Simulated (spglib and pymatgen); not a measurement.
Simulated powder pattern, Cu Kα1, λ = 1.54056 Å (kinematic, ideal powder, no thermal factors, no anomalous dispersion; the 14 strongest lines at most, above 1 %, up to 2θ = 90°):

```json
[
 {"2θ (°)": "25.18", "I/Imax (%)": "24"},
 {"2θ (°)": "34.36", "I/Imax (%)": "23"},
 {"2θ (°)": "34.42", "I/Imax (%)": "76"},
 {"2θ (°)": "34.46", "I/Imax (%)": "16"},
 {"2θ (°)": "34.59", "I/Imax (%)": "20"},
 {"2θ (°)": "35.56", "I/Imax (%)": "27"},
 {"2θ (°)": "35.65", "I/Imax (%)": "25"},
 {"2θ (°)": "36.81", "I/Imax (%)": "100"},
 {"2θ (°)": "40.35", "I/Imax (%)": "41"},
 {"2θ (°)": "41.74", "I/Imax (%)": "30"},
 {"2θ (°)": "46.26", "I/Imax (%)": "38"},
 {"2θ (°)": "64.05", "I/Imax (%)": "16"},
 {"2θ (°)": "66.21", "I/Imax (%)": "17"},
 {"2θ (°)": "66.44", "I/Imax (%)": "20"}
]
```

**Question.** Which structure gives this pattern?
(A) Y2Re2Si2C, C2/m (No. 12), a = 10.9493 Å, b = 4.0078 Å, c = 6.9495 Å, α = γ = 90.00°, β = 127.52°
(B) Y2Fe2Si2C, C2/m (No. 12), a = 10.5537 Å, b = 3.9218 Å, c = 6.7338 Å, α = γ = 90.00°, β = 129.44°
(C) YSiRu2C, Cmcm (No. 63), a = 3.8144 Å, b = 11.1212 Å, c = 7.1648 Å, α = β = γ = 90.00°

**Answer.** B, Y2Fe2Si2C, C2/m (No. 12), a = 10.5537 Å, b = 3.9218 Å, c = 6.7338 Å, α = γ = 90.00°, β = 129.44°

Other candidates: YSiRu2C, DFT-relaxed, Materials Project mp-1205712; Y2Re2Si2C, DFT-relaxed, Materials Project mp-1025205.

Structure: Materials Project mp-1025339, relaxed with DFT. Analysis: spglib and pymatgen, 0.01 Å.
